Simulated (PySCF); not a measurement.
Gas-phase reaction: 4 WF5OH + 2 F2 → 4 WF6 + 2 H2O + O2

Energies from PySCF (xtb for GFN2), thermal terms from the rigid-rotor harmonic-oscillator model, ideal gas at 1 bar. † marks an energy on the PBE0/def2-TZVP geometry and frequencies; other levels use their own. MP2 freezes the core. Open shells (unrestricted): O2 (multiplicity 3); the rest are closed-shell singlets. GFN2 has no spin-polarisation term. W: scalar-relativistic def2 core potential, no spin-orbit coupling. WF5OH: computed as isolated molecules; such fragments, hydroxides, amides, oligomers or adducts are transient or little studied in the gas. MP2 isn't extrapolated to the basis-set limit. Warning, point group unlike the PBE0 one: WF5OH (GFN2-xTB).

```tsv
level	ΔH°(298 K), kJ
BLYP/def2-TZVP†	-664
GFN2-xTB	-396
MP2/def2-TZVPP†	___
PBE/def2-TZVP†	___
PBE0/def2-TZVP	___
r2SCAN/def2-TZVP†	___
LDA/def2-TZVP†	-603
ωB97M-V/def2-TZVP†	-658
```

Question: Fill in the missing entries.

Answer: 
- MP2/def2-TZVPP†, ΔH°(298 K), kJ: -689
- PBE/def2-TZVP†, ΔH°(298 K), kJ: -655
- PBE0/def2-TZVP, ΔH°(298 K), kJ: -673
- r2SCAN/def2-TZVP†, ΔH°(298 K), kJ: -685
